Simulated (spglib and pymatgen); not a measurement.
# Na3Fe2(MoO4)3 in C2/c

```cif
data_Fe8Mo12Na12O48
_chemical_formula_sum 'Na12 Fe8 Mo12 O48'
_space_group_name_H-M_alt 'C2/c'
_space_group_IT_number 15
_space_group_name_Hall '-C 2yc'
_cell_length_a 12.42071
_cell_length_b 13.81861
_cell_length_c 7.32417
_cell_angle_alpha 90.000
_cell_angle_beta 113.901
_cell_angle_gamma 90.000
loop_
_atom_site_label
_atom_site_type_symbol
_atom_site_symmetry_multiplicity
_atom_site_Wyckoff_symbol
_atom_site_fract_x
_atom_site_fract_y
_atom_site_fract_z
_atom_site_occupancy
Na1 Na 4 e 0.00000 0.49110 0.25000 1
Na2 Na 4 e 0.00000 0.23240 0.75000 1
Na3 Na 4 a 0.00000 0.00000 0.00000 1
Fe1 Fe 8 f 0.28600 0.15990 0.37050 1
Mo1 Mo 8 f 0.22810 0.39110 0.12700 1
Mo2 Mo 4 e 0.00000 0.21990 0.25000 1
O1 O 8 f 0.04150 0.29970 0.47640 1
O2 O 8 f 0.37910 0.41570 0.19460 1
O3 O 8 f 0.32910 0.16830 0.11160 1
O4 O 8 f 0.15000 0.50510 0.10000 1
O5 O 8 f 0.11010 0.13180 0.23130 1
O6 O 8 f 0.21840 0.31890 0.32790 1
```

Task: Decompose the zone-centre vibrations into irreducible representations and say which are IR or Raman active.

Result: Point group 2/m, 40 atoms in the primitive cell, 120 modes. Γ = 27Ag + 30Bg + 30Au + 33Bu. Acoustic: Au + 2Bu. IR active: 29Au + 31Bu. Raman active: 27Ag + 30Bg. Silent: none. (Labels as in phonopy's character tables, standard setting.)

Task: Can this crystal be polar, piezoelectric or chiral, and how many independent tensor components has it?

Result: 
| Item | Value |
|---|---|
| Point group | 2/m |
| Centre of inversion | yes |
| Chiral (Sohncke) group | no |
| Spontaneous polarisation | forbidden |
| Dielectric tensor | 4 independent; non-zero ε11, ε22, ε33, ε13 |
| Piezoelectric tensor | all zero |
| Elastic tensor | 13 independent; non-zero C11, C12, C13, C15, C22, C23, C25, C33, C35, C44, C46, C55, C66 |

(Cartesian frame: b along y, a along x; Voigt indices.)

The structure is the DFT-relaxed one (GGA, GGA+U or r2SCAN) of Materials Project entry mp-542274. By spglib and pymatgen, symprec 0.01 Å.
